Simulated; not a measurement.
**Do energy and pressure agree? Two volumes of TiO2 (Cmm2, 6 atoms in the cell)**

```yaml
crystal:
  lattice:
    - [4.57623, 0.00000, 0.00000]
    - [0.00000, 4.57623, 0.00000]
    - [0.00000, 0.00000, 2.95112]
  atoms:
    - { symbol: Ti, position: [0.00000, 0.00000, 0.01694] }
    - { symbol: Ti, position: [0.50000, 0.50000, 0.50000] }
    - { symbol: O, position: [0.30500, 0.30500, 0.00000] }
    - { symbol: O, position: [0.80500, 0.19500, 0.50000] }
    - { symbol: O, position: [0.19500, 0.80500, 0.50000] }
    - { symbol: O, position: [0.69500, 0.69500, 0.00000] }
```

Level of theory: PBE (plane waves, PAW).

Settings: basis.ecutwfc = 74.2 Ry; kpoints.mp_grid.grid = 5 5 7; hamiltonian.xc = pbe; hamiltonian.pseudopotentials = {kind: paw} (the program's default PAW files); scf.occupations.method = fermi_dirac; scf.occupations.width = 0.0037 Ry. This cutoff ends a ladder whose last two steps agree within 1 meV/atom.

The second cell is the first with its lattice scaled by 0.98, at the same fractional positions.

The starting cell has typed, rounded lattice constants, without a prior relaxation at this level. Its lattice was rescaled by up to half a per cent. One atom was moved a little off its site on purpose. The program's pressure includes its estimate of the finite-basis (Pulay) stress.

| cell | volume (Å³/atom) | pressure (GPa) | F less the first cell's (meV/atom) |
|---|---|---|---|
| first | 10.3003 | 7.83 | 0.00 |
| second | 9.6946 | 25.73 | ? |

**Question.** Estimate the energy of the second cell from the pressures, and the bulk modulus between the two volumes.

**Answer.** With P = −dF/dV, the trapezoid gives ΔF ≈ −(P₁ + P₂)/2 · ΔV = −(16.780 GPa) · (-0.6057 Å³) = 63.44 meV/atom (1 eV/Å³ = 160.22 GPa). The modulus at fixed fractional positions is B = −ΔP/Δln V = 295 GPa, a mean over the interval; zero pressure lies outside it, so this is not the modulus at equilibrium. P(V) is curved, so the trapezoid lies high by about |ΔV|³·B·(1 + B′)/(12·V̄²) = 1.71 meV/atom for an assumed B′ = 4, which leaves 61.73 meV/atom. The runs gave 61.74 meV/atom, a miss of 0.01 meV/atom. Cases were kept where this miss is small, so the page shows the method and is no test of it.

Left out of this page: 15 runs of the series outside the window shown, repeating another row's setting, or not comparable.

Keys are those of the program.
